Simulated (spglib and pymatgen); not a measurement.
Simulated powder pattern, Cu Kα, λ = 1.54184 Å (kinematic, ideal powder, no thermal factors, no anomalous dispersion; the 14 strongest lines at most, above 1 %, up to 2θ = 90°):

```tsv
2θ (°)	I/Imax (%)
14.09	46
22.62	69
25.49	47
29.24	33
31.82	20
33.61	100
35.05	49
40.58	16
46.96	19
50.80	18
53.68	28
57.19	17
58.74	21
60.63	42
```

Task: To which candidate does the pattern belong?
A. LiNbFeO4, P4₃22 (No. 95), a = b = 6.2875 Å, c = 8.4082 Å, α = β = γ = 90.00°
B. KLi4NbO5, P-1 (No. 2), a = 5.8681 Å, b = 5.9898 Å, c = 8.3358 Å, α = 88.40°, β = 79.04°, γ = 60.85°
C. LiFe(MoO4)2, P-1 (No. 2), a = 6.8680 Å, b = 7.2615 Å, c = 7.4881 Å, α = 91.02°, β = 110.18°, γ = 105.01°
D. K2Nb4Fe2O13, C2/m (No. 12), a = 16.3933 Å, b = 3.9615 Å, c = 9.6359 Å, α = γ = 90.00°, β = 100.26°

Result: A, LiNbFeO4, P4₃22 (No. 95), a = b = 6.2875 Å, c = 8.4082 Å, α = β = γ = 90.00°

Other candidates: K2Nb4Fe2O13, DFT-relaxed, Materials Project mp-17508; KLi4NbO5, DFT-relaxed, Materials Project mp-556902; LiFe(MoO4)2, DFT-relaxed, Materials Project mp-561087.

Coordinates from mp-756415 of the Materials Project (computed, not measured). (spglib and pymatgen; tolerance 0.01 Å.)
